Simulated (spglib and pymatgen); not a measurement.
Space group Pnma (No. 62); a = 7.4624 Å, b = 5.1779 Å, c = 9.4886 Å, α = β = γ = 90.00°

```
atom  site  symmetry       x       y       z
----  ----  --------  ------  ------  ------
La      4c       .m.  0.1492  0.7500  0.0928
La      4c       .m.  0.0000  0.2500  0.3279
Au      4c       .m.  0.2416  0.7500  0.4091
```

**Question.** How many optical modes are there at Γ, of which symmetry, and which show in IR and Raman spectra?

**Answer.** Point group mmm, 12 atoms in the primitive cell, 36 modes. Γ = 6Ag + 3B1g + 6B2g + 3B3g + 3Au + 6B1u + 3B2u + 6B3u. Acoustic: B1u + B2u + B3u. IR active: 5B1u + 2B2u + 5B3u. Raman active: 6Ag + 3B1g + 6B2g + 3B3g. Silent: 3Au. (Labels as in phonopy's character tables, standard setting.)

Structure: Materials Project mp-1103395, relaxed with DFT. By spglib and pymatgen, symprec 0.01 Å.
